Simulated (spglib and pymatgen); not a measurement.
Total pair distribution g(r) of the ideal crystal, all pairs weighted alike, broadened by a Gaussian of σ = 0.08 Å:

```
r (Å) | g(r)
      1.2 |  0.00
      1.3 |  0.04
      1.4 | ####### 0.72
      1.5 | ############################## 2.91
      1.6 | ########################## 2.52
      1.7 | ##### 0.51
      1.8 | ###### 0.61
      1.9 | #################### 1.95
      2.0 | ############### 1.43
      2.1 | ## 0.24
      2.2 |  0.01
      2.3 |  0.04
      2.4 | ###### 0.56
      2.5 | ################## 1.77
      2.6 | ############ 1.19
      2.7 | ## 0.17
      2.8 | # 0.06
      2.9 | ##### 0.44
      3.0 | ############ 1.17
      3.1 | ############ 1.17
      3.2 | ########### 1.10
      3.3 | ############ 1.12
      3.4 | ############# 1.23
      3.5 | ########## 0.97
      3.6 | ###### 0.55
      3.7 | #### 0.43
      3.8 | ####### 0.67
      3.9 | ########## 1.00
      4.0 | ########## 0.99
      4.1 | ############# 1.27
      4.2 | ################### 1.80
      4.3 | ################ 1.59
      4.4 | ########### 1.08
      4.5 | ######### 0.92
      4.6 | ###### 0.60
      4.7 | ######### 0.87
      4.8 | ############### 1.42
      4.9 | ################ 1.54
      5.0 | ############## 1.31
      5.1 | ######### 0.85
      5.2 | ##### 0.44
      5.3 | #### 0.37
      5.4 | ##### 0.52
      5.5 | ########## 1.01
      5.6 | ############## 1.31
      5.7 | ############### 1.50
      5.8 | ############### 1.41
      5.9 | ############ 1.17
      6.0 | ########## 1.00
```

**Question.** Pick the candidate that matches the pair distribution.
A. MgCuP2O7, P-1 (No. 2), a = 5.4421 Å, b = 6.3973 Å, c = 7.5030 Å, α = 81.92°, β = 88.84°, γ = 71.36°
B. RbMgPO4, Pna2₁ (No. 33), a = 8.7970 Å, b = 9.2949 Å, c = 5.3862 Å, α = β = γ = 90.00°
C. RbMgPO4, Pnma (No. 62), a = 8.9202 Å, b = 5.5167 Å, c = 9.9271 Å, α = β = γ = 90.00°

**Answer.** C, RbMgPO4, Pnma (No. 62), a = 8.9202 Å, b = 5.5167 Å, c = 9.9271 Å, α = β = γ = 90.00°

Other candidates: RbMgPO4, DFT-relaxed, Materials Project mp-975103; MgCuP2O7, DFT-relaxed, Materials Project mp-1041741.

Structure: Materials Project mp-1193749, relaxed with DFT. (spglib and pymatgen; tolerance 0.01 Å.)
